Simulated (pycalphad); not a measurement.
Source of the numbers: pycalphad with the COST 507 light-alloy database (1999); pressure 1 atm. The database dates from 1999; later assessments differ in places, in temperatures and in the compounds included. The system is extrapolated from its subsystems; higher-order compounds may be missing. Amounts are mole fractions of atoms.

Give the equilibrium state of Mg-0.28Al-10.83Zn-1.24Cu (at.%) at 127 °C.


```
T = 400.00 K, P = 101325 Pa, N = 1 mol of atoms
G = -16308 J/mol, H = 202 J/mol, S = 41.28 J/(mol K)  (SER reference)
chemical potentials (J/mol): Mg -13487, Al -23981, Zn -34356, Cu -56347
phase             fraction      x(Mg)      x(Al)      x(Zn)      x(Cu)
HCP_A3              0.7719     0.9938     0.0018     0.0044   3.84e-09
MGZN                0.2273     0.4800     0.0047     0.4614     0.0539
QPHASE              0.0008     0.3750     0.4375       none     0.1875
```

Give the equilibrium state of Mg-0.28Al-10.83Zn-1.24Cu (at.%) at 527 °C.

liquid, fraction 0.855, with 0.31 Al, 12.5 Zn, 1.4 Cu at.%; hcp, fraction 0.145, with 0.10 Al, 1.1 Zn, <0.01 Cu at.%.

Database names, with the compositions (at.%) that they take in these runs: MGZN: Mg 48 Zn 46 Cu 5; QPHASE: Al 44 Mg 38 Cu 19. HCP_A3 is hcp. An entry "none" or "no" means that the model of the phase leaves that element out.
